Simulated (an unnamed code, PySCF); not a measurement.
Bond stretch in AsH (cation, charge +1), lowest doublet found (which spin is the ground state isn't settled by this scan).

Computed with: UKS-CAM-B3LYP = unnamed code with unrestricted CAM-B3LYP/aug-cc-pVTZ; CASSCF(5,5)/aug-cc-pVTZ (unnamed code); NEVPT2 = SC NEVPT2 on CASSCF(5,5)/aug-cc-pVTZ, cores with 3d frozen (unnamed code); UKS-B3LYP/3-21G = unrestricted B3LYP/3-21G (PySCF); UMP2 = unnamed code with MP2 on UHF/aug-cc-pVTZ, cores with 3d frozen.

Energies are in mEh, each relative to the lowest point of its own curve between 1.24 and 1.90 Å, where full CI is lowest.

```
R / Å  UKS-CAM-B3LYP  CASSCF(5,5)  NEVPT2  UKS-B3LYP/3-21G   UMP2
-----  -------------  -----------  ------  ---------------  -----
1.08           143.6        148.9   148.2            141.9  145.7
1.17            77.6         81.2    80.5             78.0   78.3
1.24            44.4         47.1    46.5             45.7   44.5
1.32            20.3         22.1    21.6             22.0   20.1
1.36            12.5         13.9    13.5             14.1   12.2
1.42             4.7          5.7     5.4              6.0    4.5
1.46             1.8          2.4     2.2              2.7    ___
1.53             0.0          0.0     0.0              0.1    0.0
1.57             0.5          ___     ___              0.0    0.7
1.62             2.4          1.5     1.8              ___    2.7
1.71             8.3          6.5     7.0              5.3    9.1
1.79            15.6         12.8    13.6             11.0   16.8
1.90            27.5         23.0    24.1             20.6   29.9
2.04            44.1         36.7    38.5             34.5    ___
2.17            59.4         49.1    51.4             47.9    ___
2.38            79.7         66.4    69.7             67.3   85.3
2.64            95.2         81.7    86.3             83.7   96.7
2.97           105.2         92.3    98.2             94.7  100.1
3.33           110.3         97.2   103.8            100.4  102.5
3.73           113.6            —       —            103.7  103.9
```

Problem. Complete the blanks.

Solution. 
- 1.46, UMP2: 1.6
- 1.57, CASSCF(5,5): 0.1
- 1.57, NEVPT2: 0.2
- 1.62, UKS-B3LYP/3-21G: 1.0
- 2.04, UMP2: 52.5
- 2.17, UMP2: 69.3

Dashes: no converged value, or the column stops at the first point that the program doubted or that broke a chosen test of continuity, which isn't proof of a fault.

The scan ran from 1.08 to 5.05 Å; beyond the distances shown full CI changes its symmetry label. The unrestricted determinant behind UKS-CAM-B3LYP, UKS-B3LYP/3-21G is spin-contaminated at 2.38 to 3.73 Å (<S²> up to 1.8, against 0.75 for a pure doublet). The unrestricted determinant behind UMP2 is spin-contaminated at 2.04 to 3.73 Å (<S²> up to 1.8, against 0.75 for a pure doublet).
